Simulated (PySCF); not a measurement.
Bonds broken one at a time in the series C F-Cl. Isolated molecules, 0 K electronic values unless said otherwise. Strings in code marks are SMILES.

Computed with PBE0-D3(BJ)/def2-TZVP (PySCF). 

| species | dipole moment (D) |
|---|---|
| whole molecule (`FC(F)(F)F`) | 0.00 |
| radical fragment (`F[C](F)F`) | 0.25 |
| radical fragment (`[F]`) | 0.00 |
| whole molecule (`C(Cl)(F)(F)F`) | 0.35 |
| radical fragment (`F[C](F)Cl`) | 0.35 |
| radical fragment (`[Cl]`) | 0.00 |
| whole molecule (`C(F)(Cl)(F)Cl`) | 0.40 |
| radical fragment (`F[C](Cl)Cl`) | 0.41 |
| whole molecule (`ClC(Cl)(F)Cl`) | 0.36 |
| radical fragment (`Cl[C](Cl)Cl`) | 0.15 |
| whole molecule (`ClC(Cl)(Cl)Cl`) | 0.00 |
